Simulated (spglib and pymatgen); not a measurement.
Zr4CoP: one structure

This cell was written in a non-standard basis with a shifted origin.

```
Zr4CoP
1.0
    6.41810     6.41810     0.00000
    0.00000     6.41810     0.00000
    0.00000    -6.41810     5.46287
Co P Zr
2 2 8
Direct
  0.20998   0.07526   0.86631
  0.20998   0.57526   0.36631
  0.70998   0.07526   0.86631
  0.70998   0.57526   0.36631
  0.04912   0.31903   0.61631
  0.54289   0.83149   0.11631
  0.04912   0.15321   0.11631
  0.37084   0.33149   0.61631
  0.54289   0.65321   0.61631
  0.87707   0.99731   0.61631
  0.37084   0.49731   0.11631
  0.87707   0.81903   0.11631
```

### Question
Reduce this cell to its standard setting and name the space group.

### Answer
Tetragonal, point group 4/mmm, Pearson symbol tP12; the primitive cell holds 12 atoms. Sites, in one of the equivalent choices of origin:

Space group P4/mcc (No. 124); a = 6.4181 Å, b = 6.4181 Å, c = 5.4629 Å, α = 90.00°, β = 90.00°, γ = 90.00°

```json
[
 {"atom": "Zr", "site": "8m", "symmetry": "m..", "x": "0.1609", "y": "0.3329", "z": "0.0000"},
 {"atom": "Co", "site": "2a", "symmetry": "422", "x": "0.0000", "y": "0.0000", "z": "0.2500"},
 {"atom": "P", "site": "2c", "symmetry": "422", "x": "0.5000", "y": "0.5000", "z": "0.2500"}
]
```

Structure: Materials Project mp-1102006, relaxed with DFT. By spglib and pymatgen, symprec 0.01 Å.
